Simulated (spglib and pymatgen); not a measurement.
Tm(CoGe)$_{6}$ in P6/mmm

Space group P6/mmm (No. 191); a = b = 5.079 Å, c = 7.853 Å, α = β = 90.00°, γ = 120.00°

```
atom  site  symmetry       x       y       z
----  ----  --------  ------  ------  ------
Tm      1a     6/mmm  0.0000  0.0000  0.0000
Co      6i       2mm  0.5000  0.5000  0.2503
Ge      2c      -6m2  0.3333  0.6667  0.0000
Ge      2d      -6m2  0.3333  0.6667  0.5000
Ge      2e       6mm  0.0000  0.0000  0.3439
```

Q: Generate every atomic position in the conventional cell.

A: 13 atoms, in fractional coordinates:

```tsv
atom	x	y	z
Tm	0.0000	0.0000	0.0000
Co	0.0000	0.5000	0.2503
Co	0.0000	0.5000	0.7497
Co	0.5000	0.0000	0.2503
Co	0.5000	0.0000	0.7497
Co	0.5000	0.5000	0.2503
Co	0.5000	0.5000	0.7497
Ge	0.3333	0.6667	0.0000
Ge	0.6667	0.3333	0.0000
Ge	0.3333	0.6667	0.5000
Ge	0.6667	0.3333	0.5000
Ge	0.0000	0.0000	0.3439
Ge	0.0000	0.0000	0.6561
```

The structure is the DFT-relaxed one (GGA, GGA+U or r2SCAN) of Materials Project entry mp-1104464. Analysis: spglib and pymatgen, 0.01 Å.
